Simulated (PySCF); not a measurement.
Bonds broken one at a time in the series Ge Br-H. Isolated molecules, 0 K electronic values unless said otherwise. Strings in code marks are SMILES.

Computed with ωB97X-D3(BJ)/def2-TZVP // B3LYP-D3(BJ)/def2-SVP run with PySCF 2.14.0. 

| species | dipole moment (D) | highest occupied spin orbital (eV) |
|---|---|---|
| whole molecule (`[Br][GeH]([Br])[Br]`) | 1.24 | – |
| radical fragment (`[Br][GeH][Br]`) | 1.74 | -9.26 |
| radical fragment (`[GeH2][Br]`) | 1.88 | -8.92 |
| radical fragment (`[GeH3]`) | 0.07 | -8.52 |
